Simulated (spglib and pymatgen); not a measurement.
**Tb5(SiB4)2: a form to analyse**

```cif
data_B16Si4Tb10
_chemical_formula_sum 'Tb10 Si4 B16'
_space_group_name_H-M_alt 'P4/mbm'
_space_group_IT_number 127
_space_group_name_Hall '-P 4 2ab'
_cell_length_a 7.24997
_cell_length_b 7.24997
_cell_length_c 8.15227
_cell_angle_alpha 90.000
_cell_angle_beta 90.000
_cell_angle_gamma 90.000
loop_
_atom_site_label
_atom_site_type_symbol
_atom_site_symmetry_multiplicity
_atom_site_Wyckoff_symbol
_atom_site_fract_x
_atom_site_fract_y
_atom_site_fract_z
_atom_site_occupancy
Tb1 Tb 8 k 0.31918 0.18082 0.22384 1
Tb2 Tb 2 b 0.50000 0.50000 0.50000 1
Si1 Si 4 h 0.11447 0.38553 0.50000 1
B1 B 8 i 0.03926 0.17182 0.00000 1
B2 B 4 g 0.09103 0.40897 0.00000 1
B3 B 4 e 0.00000 0.00000 0.16011 1
```

### Question
Compute the powder pattern for Cu Kα radiation (λ = 1.54184 Å).

### Answer
Simulated powder pattern, Cu Kα, λ = 1.54184 Å (kinematic, ideal powder, no thermal factors, no anomalous dispersion; the 30 strongest lines at most, above 1 %, up to 2θ = 90°):

| 2θ (°) | d (Å) | I/Imax (%) | hkl |
|---|---|---|---|
| 20.46 | 4.340 | 14 | (111) |
| 21.80 | 4.076 | 21 | (002) |
| 24.56 | 3.625 | 13 | (200) |
| 26.92 | 3.312 | 21 | (201) |
| 27.51 | 3.242 | 66 | (210) |
| 27.97 | 3.191 | 22 | (112) |
| 29.65 | 3.013 | 7.0 | (211) |
| 32.96 | 2.717 | 16 | (003) |
| 33.07 | 2.709 | 86 | (202) |
| 35.01 | 2.563 | 22 | (220) |
| 35.37 | 2.537 | 100 | (212) |
| 39.30 | 2.293 | 35 | (310) |
| 43.45 | 2.083 | 8.7 | (213) |
| 44.45 | 2.038 | 17 | (004) |
| 48.84 | 1.865 | 8.9 | (223) |
| 52.01 | 1.758 | 27 | (410) |
| 52.20 | 1.752 | 16 | (313) |
| 53.08 | 1.725 | 13 | (214) |
| 53.63 | 1.709 | 7.3 | (330) |
| 57.04 | 1.615 | 30 | (412) |
| 58.57 | 1.576 | 25 | (332) |
| 60.81 | 1.523 | 13 | (314) |
| 62.46 | 1.487 | 9.1 | (205) |
| 63.91 | 1.457 | 10 | (215) |
| 70.09 | 1.343 | 11 | (512) |
| 70.77 | 1.331 | 14 | (414) |
| 76.64 | 1.243 | 10 | (530) |
| 80.30 | 1.196 | 7.8 | (415) |
| 81.62 | 1.180 | 7.3 | (335) |
| 88.63 | 1.104 | 8.5 | (622) |

Coordinates from mp-1208405 of the Materials Project (computed, not measured). By spglib and pymatgen, symprec 0.01 Å.
